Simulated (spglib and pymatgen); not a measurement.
This cell was written in a non-standard basis with a shifted origin.

```cif
data_In2P6
_chemical_formula_sum 'In2 P6'
_space_group_name_H-M_alt 'P 1'
_space_group_IT_number 1
_cell_length_a 5.47879
_cell_length_b 5.47880
_cell_length_c 7.48067
_cell_angle_alpha 90.000
_cell_angle_beta 46.946
_cell_angle_gamma 86.109
loop_
_space_group_symop_operation_xyz
  'x, y, z'
loop_
_atom_site_label
_atom_site_type_symbol
_atom_site_fract_x
_atom_site_fract_y
_atom_site_fract_z
_atom_site_occupancy
In1 In 0.27071 0.66137 0.76816 1
In2 In 0.35311 0.20257 0.22696 1
P1 P 0.85569 0.73088 0.69865 1
P2 P 0.76813 0.13306 0.74243 1
P3 P 0.21409 0.68710 0.29647 1
P4 P 0.76813 0.13306 0.29647 1
P5 P 0.40973 0.17684 0.69865 1
P6 P 0.85569 0.73088 0.25269 1
```

Task: Find the space group, the conventional cell and the occupied Wyckoff positions.

Result: Trigonal, point group -3m, Pearson symbol hR8; the primitive cell holds 8 atoms. Sites, in one of the equivalent choices of origin:

Space group R-3m, hexagonal axes (No. 166); a = b = 7.481 Å, c = 10.113 Å, α = β = 90.00°, γ = 120.00°

```json
[
 {"atom": "In", "site": "6c", "symmetry": "3m", "x": "0.0000", "y": "0.0000", "z": "0.2706"},
 {"atom": "P", "site": "18h", "symmetry": ".m", "x": "0.1487", "y": "0.2973", "z": "0.0524"}
]
```

The structure is the DFT-relaxed one (GGA, GGA+U or r2SCAN) of Materials Project entry mp-20050. By spglib and pymatgen, symprec 0.01 Å.
